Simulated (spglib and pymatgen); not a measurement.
## MnFeP in Pnma

Space group Pnma (No. 62); a = 5.7873 Å, b = 3.5175 Å, c = 6.6201 Å, α = β = γ = 90.00°

```tsv
atom	site	symmetry	x	y	z
Mn	4c	.m.	0.0302	0.2500	0.1718
Fe	4c	.m.	0.1474	0.2500	0.5627
P	4c	.m.	0.2308	0.7500	0.3760
```

Task: Generate every atomic position in the conventional cell.

Result: 12 atoms, in fractional coordinates:

| atom | x | y | z |
|---|---|---|---|
| Mn | 0.0302 | 0.2500 | 0.1718 |
| Mn | 0.4698 | 0.7500 | 0.6718 |
| Mn | 0.5302 | 0.2500 | 0.3282 |
| Mn | 0.9698 | 0.7500 | 0.8282 |
| Fe | 0.1474 | 0.2500 | 0.5627 |
| Fe | 0.3526 | 0.7500 | 0.0627 |
| Fe | 0.6474 | 0.2500 | 0.9373 |
| Fe | 0.8526 | 0.7500 | 0.4373 |
| P | 0.2308 | 0.7500 | 0.3760 |
| P | 0.2692 | 0.2500 | 0.8760 |
| P | 0.7308 | 0.7500 | 0.1240 |
| P | 0.7692 | 0.2500 | 0.6240 |

Structure: Materials Project mp-1101988, relaxed with DFT. Analysis: spglib and pymatgen, 0.01 Å.
